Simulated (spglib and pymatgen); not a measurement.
Space group Pnma (No. 62); a = 11.587 Å, b = 6.540 Å, c = 5.420 Å, α = β = γ = 90.00°

```tsv
atom	site	symmetry	x	y	z
Na	4b	-1	0.0000	0.0000	0.5000
Yb	4c	.m.	0.2258	0.2500	0.0045
Ge	4c	.m.	0.3996	0.2500	0.4484
O	4c	.m.	0.1076	0.7500	0.2704
O	8d	1	0.3307	0.0405	0.2955
O	4c	.m.	0.0421	0.2500	0.1779
```

Question: List the spots of the zero-order Laue zone for the beam along [112].

Answer: one of each Friedel pair, out to 0.72 1/Å (kinematic intensities, thin crystal, no double diffraction; above 0.5 % of the strongest):

```csv
hkl,g (1/Å),d (Å),I (%)
2 0 -1,0.253,3.958,4.0
1 1 -1,0.255,3.926,36
2 -2 0,0.351,2.848,19
3 -1 -1,0.353,2.835,100
4 -2 -1,0.497,2.013,1.2
1 -3 1,0.502,1.992,20
4 0 -2,0.505,1.979,31
2 2 -2,0.509,1.963,62
5 -1 -2,0.588,1.701,2.0
1 3 -2,0.595,1.681,4.3
5 -3 -1,0.656,1.524,12
4 -4 0,0.702,1.424,3.3
6 -2 -2,0.706,1.417,10
0 4 -2,0.714,1.400,23
5 1 -3,0.718,1.392,4.1
4 2 -3,0.720,1.388,0.8
```

The structure is the DFT-relaxed one (GGA, GGA+U or r2SCAN) of Materials Project entry mp-542295. (spglib and pymatgen; tolerance 0.01 Å.)
